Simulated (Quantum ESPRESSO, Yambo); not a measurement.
G0W0 results for Sr2NCl

```xyz
4
Lattice="1.8989 1.0963 6.8671 -1.8989 1.0963 6.8671 0.0000 -2.1927 6.8671" Properties=species:S:1:pos:R:3 pbc="T T T"
N      0.0000     0.0000    10.3006
Cl     0.0000     0.0000     0.0000
Sr     0.0000     0.0000    15.8424
Sr     0.0000     0.0000     4.7587
```

Cell and atoms were relaxed with LDA from Materials Project entry mp-23033, within its symmetry.

Starting point: norm-conserving LDA (Quantum ESPRESSO, 84 Ry, no spin-orbit coupling). G0W0 in Yambo: 4×4×4 Γ-centred k mesh, 132 bands and a 7 Ry block in the screening, 132 bands in G with the Bruneval-Gonze terminator, plasmon pole fitted at 27.2 eV.

LDA gap along the band path: 1.64 eV
LDA gap between the mesh's edge points (F → F): 1.64 eV
G0W0 gap between the same points: 2.90 eV

```
k point  band  E LDA (eV)  E QP (eV)  shift (eV)     Z
-------  ----  ----------  ---------  ----------  ----
Γ          VB       -0.21      -0.68       -0.47  0.77
Γ          CB        2.20       2.85        0.64  0.83
F          VB        0.00      -0.47       -0.47  0.78
F          CB        1.64       2.42        0.78  0.84
```

Energies count from the LDA valence-band maximum.

Nearest settings tried, and what they do to the gap: 73 bands in W, 73 bands in G: +28 meV; 2×2×2 mesh: -94 meV. Not varied: block. So the settings aren't converged at that level.
